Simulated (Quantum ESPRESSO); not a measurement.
# Worked example: self-consistent single point of CoSi₂ (Fm-3m, 3 atoms in the cell) in Quantum ESPRESSO

Computed with PBE, PSlibrary ultrasoft (PBE) pseudopotentials (plane waves; Quantum ESPRESSO).

Input:

```fortran
&control
  calculation = 'scf',
  outdir = './tmp/',
  pseudo_dir = './',
  verbosity = 'high',
  tprnfor = .true.,
  tstress = .true.,
/
&system
  ibrav = 2,
  celldm(1) = 10.2566737346,
  nat = 3,
  ntyp = 2,
  ecutwfc = 50,
  ecutrho = 300,
  occupations = 'smearing',
  smearing = 'marzari-vanderbilt',
  degauss = 0.019992,
/
&electrons
  conv_thr = 1e-10,
  mixing_beta = 0.3,
/
ATOMIC_SPECIES
Co    58.9332  Co.pbe-n-rrkjus_psl.1.0.0.UPF
Si    28.0850  Si.pbe-n-rrkjus_psl.1.0.0.UPF
ATOMIC_POSITIONS alat
Co    0.0000000000    0.0000000000    0.0000000000
Si   -0.7500000000    0.7500000000    0.7500000000
Si   -0.2500000000    0.2500000000    0.2500000000
K_POINTS automatic
7 7 7  0 0 0
```

The program printed (abridged):

```
     file Co.pbe-n-rrkjus_psl.1.0.0.UPF: wavefunction(s)  3D renormalized
     G-vector sticks info
     --------------------
     sticks:   dense  smooth     PW     G-vecs:    dense   smooth      PW
     Sum        1069     733    223                23505    12939    2133

     bravais-lattice index     =            2
     lattice parameter (alat)  =      10.2567  a.u.
     unit-cell volume          =     269.7489 (a.u.)^3
     number of atoms/cell      =            3
     number of atomic types    =            2
     number of electrons       =        17.00
     number of Kohn-Sham states=           13
     kinetic-energy cutoff     =      50.0000  Ry
     charge density cutoff     =     300.0000  Ry
     scf convergence threshold =      1.0E-10
     mixing beta               =       0.3000
     number of iterations used =            8  plain     mixing
     Exchange-correlation= PBE
                           (   1   4   3   4   0   0   0)

     crystal axes: (cart. coord. in units of alat)
               a(1) = (  -0.500000   0.000000   0.500000 )
               a(2) = (   0.000000   0.500000   0.500000 )
               a(3) = (  -0.500000   0.500000   0.000000 )

     reciprocal axes: (cart. coord. in units 2 pi/alat)
               b(1) = ( -1.000000 -1.000000  1.000000 )
               b(2) = (  1.000000  1.000000  1.000000 )
               b(3) = ( -1.000000  1.000000 -1.000000 )

     ./Co.pbe-n-rrkjus_psl.1.0.0.UPF
     Pseudo is Ultrasoft + core correction, Zval =  9.0
     Using radial grid of 1193 points,  6 beta functions with:
     Q(r) pseudized with 0 coefficients

     ./Si.pbe-n-rrkjus_psl.1.0.0.UPF
     Pseudo is Ultrasoft + core correction, Zval =  4.0
     Using radial grid of 1141 points,  6 beta functions with:
     Q(r) pseudized with 0 coefficients

     atomic species   valence    mass     pseudopotential
     Co                9.00    58.93320     Co( 1.00)
     Si                4.00    28.08500     Si( 1.00)

     48 Sym. Ops., with inversion, found

     point group O_h (m-3m)
     there are 10 classes
   Cartesian axes

     site n.     atom                  positions (alat units)
         1        Co     tau(   1) = (   0.0000000   0.0000000   0.0000000  )
         2        Si     tau(   2) = (  -0.7500000   0.7500000   0.7500000  )
         3        Si     tau(   3) = (  -0.2500000   0.2500000   0.2500000  )

   Crystallographic axes

     site n.     atom                  positions (cryst. coord.)
         1        Co     tau(   1) = (  0.0000000  0.0000000  0.0000000  )
         2        Si     tau(   2) = (  0.7500000  0.7500000  0.7500000  )
         3        Si     tau(   3) = (  0.2500000  0.2500000  0.2500000  )

     number of k points=    20  Marzari-Vanderbilt smearing, width (Ry)=  0.0200
                       cart. coord. in units 2pi/alat
        k(    1) = (   0.0000000   0.0000000   0.0000000), wk =   0.0058309
        k(    2) = (  -0.1428571   0.1428571  -0.1428571), wk =   0.0466472
        k(    3) = (  -0.2857143   0.2857143  -0.2857143), wk =   0.0466472
   [... 17 lines left out ...]

     Dense  grid:    23505 G-vectors     FFT dimensions: (  40,  40,  40)

     Smooth grid:    12939 G-vectors     FFT dimensions: (  36,  36,  36)

     Initial potential from superposition of free atoms

     starting charge      16.9986, renormalised to      17.0000

     Self-consistent Calculation

     iteration #  1     ecut=    50.00 Ry     beta= 0.30
     Davidson diagonalization with overlap

---- Real-time Memory Report at c_bands before calling an iterative solver
           120 MiB given to the printing process from OS
            28 MiB allocation reported by mallinfo(arena+hblkhd)
------------------
     ethr =  1.00E-02,  avg # of iterations =  3.6

     total energy              =     -98.83126974 Ry
     estimated scf accuracy    <       0.73344118 Ry

     iteration #  2     ecut=    50.00 Ry     beta= 0.30
     Davidson diagonalization with overlap

---- Real-time Memory Report at c_bands before calling an iterative solver
           133 MiB given to the printing process from OS
            37 MiB allocation reported by mallinfo(arena+hblkhd)
------------------
     ethr =  4.31E-03,  avg # of iterations =  2.0

     total energy              =     -98.91162218 Ry
     estimated scf accuracy    <       1.95910287 Ry

     iteration #  3     ecut=    50.00 Ry     beta= 0.30
     Davidson diagonalization with overlap

---- Real-time Memory Report at c_bands before calling an iterative solver
           134 MiB given to the printing process from OS
            37 MiB allocation reported by mallinfo(arena+hblkhd)
------------------
     ethr =  4.31E-03,  avg # of iterations =  2.0

     total energy              =     -99.07183129 Ry
     estimated scf accuracy    <       0.03184717 Ry

   [... 8 blocks of this kind left out ...]

     iteration # 12     ecut=    50.00 Ry     beta= 0.30
     Davidson diagonalization with overlap

---- Real-time Memory Report at c_bands before calling an iterative solver
           137 MiB given to the printing process from OS
            40 MiB allocation reported by mallinfo(arena+hblkhd)
------------------
     ethr =  1.97E-09,  avg # of iterations =  2.1

     total energy              =     -99.08133610 Ry
     estimated scf accuracy    <       0.00000002 Ry

     iteration # 13     ecut=    50.00 Ry     beta= 0.30
     Davidson diagonalization with overlap

---- Real-time Memory Report at c_bands before calling an iterative solver
           137 MiB given to the printing process from OS
            40 MiB allocation reported by mallinfo(arena+hblkhd)
------------------
     ethr =  1.39E-10,  avg # of iterations =  2.6

     End of self-consistent calculation

          k = 0.0000 0.0000 0.0000 (  1639 PWs)   bands (ev):

    -1.8983   7.0327   7.0327   7.0327   9.1575   9.1575  11.3276  14.2208
    14.2208  14.2208  14.3448  14.3448  14.3448

     occupation numbers
     1.0000   1.0000   1.0000   1.0000   1.0000   1.0000   0.0031   0.0000
     0.0000   0.0000   0.0000   0.0000   0.0000

          k =-0.1429 0.1429-0.1429 (  1594 PWs)   bands (ev):

    -1.5993   6.2717   7.1360   7.1360   9.0800   9.0800  11.3209  12.4069
    13.0362  13.0362  15.1974  15.1974  15.9373

     occupation numbers
     1.0000   1.0000   1.0000   1.0000   1.0000   1.0000   0.0035   0.0000
     0.0000   0.0000   0.0000   0.0000   0.0000

   [... 18 blocks of this kind left out ...]

     the Fermi energy is    10.9050 ev

!    total energy              =     -99.08133611 Ry
     estimated scf accuracy    <          7.7E-11 Ry
     smearing contrib. (-TS)   =       0.00137879 Ry
     internal energy E=F+TS    =     -99.08271490 Ry

     The total energy is F=E-TS. E is the sum of the following terms:
     one-electron contribution =     -11.28088273 Ry
     hartree contribution      =      22.53666832 Ry
     xc contribution           =     -45.16730916 Ry
     ewald contribution        =     -65.17119133 Ry

     convergence has been achieved in  13 iterations

     Forces acting on atoms (cartesian axes, Ry/au):

     atom    1 type  1   force =     0.00000000   -0.00000000    0.00000000
   [... zero for the other atoms too ...]

     Total force =     0.000000     Total SCF correction =     0.000000

          total   stress  (Ry/bohr**3)                   (kbar)     P=      -65.45
  -0.00044491  -0.00000000   0.00000000          -65.45       -0.00        0.00
  -0.00000000  -0.00044491  -0.00000000           -0.00      -65.45       -0.00
   0.00000000  -0.00000000  -0.00044491            0.00       -0.00      -65.45

   JOB DONE.
```

The run converged in 13 iterations.

The starting cell comes from a database of computed structures (which also holds hypothetical and non-ambient phases and stackings), without a prior relaxation at this level. Its lattice was rescaled by a random factor within 2.5 % of one. Spin polarisation is off. With a pressure of about -7 GPa the cell is away from its equilibrium volume at this level.
